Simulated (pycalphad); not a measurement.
All values are pycalphad results on the COST 507 light-alloy database (1999) (1 atm), not direct measurements. The data set is of 1999 and partly superseded. Amounts are mole fractions of atoms.

Task: Give the equilibrium state of Sn-1.652Zn (wt.%) at 310 K.

Result: 
```
T = 310.00 K, P = 101325 Pa, N = 1 mol of atoms
G = -15788 J/mol, H = 335 J/mol, S = 52.01 J/(mol K)  (SER reference)
chemical potentials (J/mol): Sn -15876, Zn -12911
phase             fraction      x(Sn)      x(Zn)
BCT_A5              0.9720     0.9984     0.0016
HCP_ZN              0.0280   3.31e-06     1.0000
```

Task: Give the equilibrium state of Sn-1.652Zn (wt.%) at 490 K.

Result: 
```
T = 490.00 K, P = 101325 Pa, N = 1 mol of atoms
G = -26498 J/mol, H = 9343 J/mol, S = 73.15 J/(mol K)  (SER reference)
chemical potentials (J/mol): Sn -26534, Zn -25326
phase             fraction      x(Sn)      x(Zn)
LIQUID              0.5031     0.9437     0.0563
BCT_A5              0.4969     0.9974     0.0026
```

HCP_ZN is hcp (Zn); BCT_A5 is bct (Sn).
